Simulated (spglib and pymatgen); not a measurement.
## PrNiGe2 in Cmcm

Space group Cmcm (No. 63); a = 4.2771 Å, b = 16.7345 Å, c = 4.2044 Å, α = 90.00°, β = 90.00°, γ = 90.00°

| atom | site | symmetry | x | y | z |
|---|---|---|---|---|---|
| Pr | 4c | m2m | 0.0000 | 0.1082 | 0.2500 |
| Ni | 4c | m2m | 0.0000 | 0.3172 | 0.2500 |
| Ge | 4c | m2m | 0.0000 | 0.2501 | 0.7500 |
| Ge | 4c | m2m | 0.0000 | 0.4566 | 0.2500 |

Do the factor-group analysis of the Γ-point phonons.

Point group mmm, 8 atoms in the primitive cell, 24 modes. Γ = 4Ag + 4B1g + 4B3g + 4B1u + 4B2u + 4B3u. Acoustic: B1u + B2u + B3u. IR active: 3B1u + 3B2u + 3B3u. Raman active: 4Ag + 4B1g + 4B3g. Silent: none. (Labels as in phonopy's character tables, standard setting.)

The structure is the DFT-relaxed one (GGA, GGA+U or r2SCAN) of Materials Project entry mp-975655. Analysis: spglib and pymatgen, 0.01 Å.
